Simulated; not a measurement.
ZrS$_{2}$: one structure

```cif
data_S6Zr3
_chemical_formula_sum 'Zr3 S6'
_space_group_name_H-M_alt 'R3m :H'
_space_group_IT_number 160
_space_group_name_Hall 'R 3 -2"'
_cell_length_a 3.57548
_cell_length_b 3.57548
_cell_length_c 21.23627
_cell_angle_alpha 90.000
_cell_angle_beta 90.000
_cell_angle_gamma 120.000
loop_
_atom_site_label
_atom_site_type_symbol
_atom_site_symmetry_multiplicity
_atom_site_Wyckoff_symbol
_atom_site_fract_x
_atom_site_fract_y
_atom_site_fract_z
_atom_site_occupancy
Zr1 Zr 3 a 0.00000 0.00000 0.00000 1
S1 S 3 a 0.00000 0.00000 0.74067 1
S2 S 3 a 0.00000 0.00000 0.59263 1
```

Problem. With the formal charges Zr +4, S -2, give the electrostatic site potentials and the Ewald energy per formula unit.

Solution. Ewald energy -93.46 eV per ZrS2 (-9017 kJ/mol). Potentials: Zr (3a) -26.09 V, S (3a at 0.000, 0.000, 0.741) 20.65 V, S (3a at 0.000, 0.000, 0.593) 20.63 V (zero of potential: the cell average). This is the point-charge term alone, without repulsion, polarisation or covalency.

Relaxed structure: PBE, not spin-polarised, no dispersion term. These elements were put into this structure type; it need not be a real phase. Analysis: spglib and pymatgen, 0.01 Å.
